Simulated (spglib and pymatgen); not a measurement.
A powder of Sm$_{5}$Tl$_{3}$ is tetragonal.

Simulated powder pattern, Fe Kα, λ = 1.93735 Å (kinematic, ideal powder, no thermal factors, no anomalous dispersion; the 18 strongest lines at most, above 1 %, up to 2θ = 90°):

| 2θ (°) | I/Imax (%) |
|---|---|
| 26.84 | 9.3 |
| 35.83 | 20 |
| 37.29 | 48 |
| 38.52 | 9.0 |
| 40.32 | 60 |
| 40.69 | 68 |
| 41.65 | 100 |
| 44.43 | 32 |
| 51.88 | 22 |
| 52.98 | 25 |
| 53.62 | 13 |
| 65.35 | 10 |
| 68.36 | 25 |
| 75.93 | 11 |
| 78.09 | 19 |
| 79.51 | 25 |
| 82.56 | 9.2 |
| 89.93 | 17 |

**Question.** Index the lines and give the lattice centring and cell parameters.

**Answer.** Centring I, a = b = 12.4592 Å, c = 6.2983 Å, α = β = γ = 90.00°. Lines: 26.84° (211), 35.83° (002), 37.29° (321), 38.52° (330), 40.32° (202), 40.69° (420), 41.65° (411), 44.43° (222), 51.88° (402), 52.98° (521), 53.62° (332), 65.35° (323), 68.36° (413), 75.93° (004), 78.09° (712)+(552), 79.51° (642), 82.56° (660), 89.93° (424). The structure behind the pattern has space group I4/mcm (No. 140); the lines alone need not fix it.

Structure: Materials Project mp-1188446, relaxed with DFT. (spglib and pymatgen; tolerance 0.01 Å.)
